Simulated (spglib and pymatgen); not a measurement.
Film: NaMnAs, P4/nmm, origin choice 1 (No. 129), a = b = 4.1328 Å, c = 7.0021 Å, α = β = γ = 90.00°.

Substrate: GaAs, F-43m (No. 216), a = b = c = 5.7502 Å, α = β = γ = 90.00°; face (111).

**Question.** Find a small coincidence cell for low-index faces of NaMnAs on GaAs (111), and its misfit.

**Answer.** One answer among several that fit: lattice matching after Zur and McGill, cells up to 250 Å², about 3 % in length and 1 % in angle, strain as put on the film; geometry alone, chemistry at the interface ignored.

```csv
film face,film meshes,substrate meshes,area (Å²),side 1 (Å),side 2 (Å),angle (°),strain 1 (%),strain 2 (%)
(001),5,6,85.9,4.07,21.13,90.0,-1.6,+2.2
(100),1,2,28.6,4.07,7.04,90.0,-1.6,+0.6
(110),5,14,200.4,7.04,28.46,90.0,+0.6,-2.6
(101),5,12,171.8,8.13,21.13,90.0,+0.0,+2.2
```

GaAs: Structure: Materials Project mp-2534, relaxed with DFT.

The structure is the DFT-relaxed one (GGA, GGA+U or r2SCAN) of Materials Project entry mp-20612. Worked out with spglib and pymatgen to 0.01 Å.
